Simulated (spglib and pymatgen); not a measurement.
## Y$_{4}$MgCo: a form to analyse

This cell was written in a non-standard basis with a shifted origin.

```
Y4MgCo
1.0
    2.73357    -9.08211     1.66888
    6.66471    -6.36267    10.02910
   -6.50709    -7.09707    -0.17833
Co Mg Y
4 4 16
Direct
  0.01309   0.05340   0.25930
  0.45157   0.05340   0.25930
  0.89005   0.61492   0.82082
  0.45157   0.05340   0.82082
  0.13777   0.92913   0.69696
  0.45157   0.61533   0.69696
  0.45157   0.61533   0.38316
  0.76537   0.61533   0.38316
  0.82785   0.25564   0.66378
  0.45157   0.25564   0.04006
  0.45157   0.85005   0.85260
  0.45157   0.85005   0.22752
  0.45157   0.00714   0.54006
  0.82485   0.00714   0.16678
  0.82785   0.25564   0.04006
  0.07529   0.63192   0.04006
  0.82485   0.00714   0.54006
  0.82649   0.85005   0.85260
  0.45157   0.63192   0.04006
  0.07529   0.63192   0.41634
  0.07829   0.38042   0.91334
  0.07829   0.38042   0.54006
  0.45157   0.38042   0.54006
  0.07665   0.22497   0.22752
```

### Question
Find the space group, the conventional cell and the occupied Wyckoff positions.

### Answer
Cubic, point group -43m, Pearson symbol cF96; the primitive cell holds 24 atoms. Sites, in one of the equivalent choices of origin:

Space group F-43m (No. 216); a = b = c = 13.6193 Å, α = β = γ = 90.00°

| atom | site | symmetry | x | y | z |
|---|---|---|---|---|---|
| Y | 16e | .3m | 0.9063 | 0.9063 | 0.9063 |
| Y | 24g | 2.mm | 0.0634 | 0.2500 | 0.2500 |
| Y | 24f | 2.mm | 0.0000 | 0.0000 | 0.3119 |
| Mg | 16e | .3m | 0.6716 | 0.6716 | 0.6716 |
| Co | 16e | .3m | 0.1096 | 0.1096 | 0.1096 |

Structure: Materials Project mp-1207998, relaxed with DFT. Analysis: spglib and pymatgen, 0.01 Å.
